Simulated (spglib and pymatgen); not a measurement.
# Ho₂Fe₃Si₅ in P4/mnc

Space group P4/mnc (No. 128); a = 10.288 Å, b = 10.288 Å, c = 5.453 Å, α = 90.00°, β = 90.00°, γ = 90.00°

```json
[
 {"atom": "Ho", "site": "8h", "symmetry": "m..", "x": "0.2628", "y": "0.4308", "z": "0.0000"},
 {"atom": "Fe", "site": "8h", "symmetry": "m..", "x": "0.1456", "y": "0.1238", "z": "0.0000"},
 {"atom": "Fe", "site": "4d", "symmetry": "2.22", "x": "0.0000", "y": "0.5000", "z": "0.2500"},
 {"atom": "Si", "site": "8g", "symmetry": "..2", "x": "0.3228", "y": "0.1772", "z": "0.2500"},
 {"atom": "Si", "site": "4e", "symmetry": "4..", "x": "0.0000", "y": "0.0000", "z": "0.2297"},
 {"atom": "Si", "site": "8h", "symmetry": "m..", "x": "0.0208", "y": "0.3212", "z": "0.0000"}
]
```

Problem. List all atoms of the conventional cell.

Solution. 40 atoms, in fractional coordinates:

```tsv
atom	x	y	z
Ho	0.0692	0.2372	0.5000
Ho	0.2372	0.9308	0.5000
Ho	0.2628	0.4308	0.0000
Ho	0.4308	0.7372	0.0000
Ho	0.5692	0.2628	0.0000
Ho	0.7372	0.5692	0.0000
Ho	0.7628	0.0692	0.5000
Ho	0.9308	0.7628	0.5000
Fe	0.1238	0.8544	0.0000
Fe	0.1456	0.1238	0.0000
Fe	0.3544	0.6238	0.5000
Fe	0.3762	0.3544	0.5000
Fe	0.6238	0.6456	0.5000
Fe	0.6456	0.3762	0.5000
Fe	0.8544	0.8762	0.0000
Fe	0.8762	0.1456	0.0000
Fe	0.0000	0.5000	0.2500
Fe	0.0000	0.5000	0.7500
Fe	0.5000	0.0000	0.2500
Fe	0.5000	0.0000	0.7500
Si	0.1772	0.6772	0.2500
Si	0.1772	0.6772	0.7500
Si	0.3228	0.1772	0.2500
Si	0.3228	0.1772	0.7500
Si	0.6772	0.8228	0.2500
Si	0.6772	0.8228	0.7500
Si	0.8228	0.3228	0.2500
Si	0.8228	0.3228	0.7500
Si	0.0000	0.0000	0.2297
Si	0.0000	0.0000	0.7703
Si	0.5000	0.5000	0.2703
Si	0.5000	0.5000	0.7297
Si	0.0208	0.3212	0.0000
Si	0.1788	0.4792	0.5000
Si	0.3212	0.9792	0.0000
Si	0.4792	0.8212	0.5000
Si	0.5208	0.1788	0.5000
Si	0.6788	0.0208	0.0000
Si	0.8212	0.5208	0.5000
Si	0.9792	0.6788	0.0000
```

Structure: Materials Project mp-1200585, relaxed with DFT. Worked out with spglib and pymatgen to 0.01 Å.
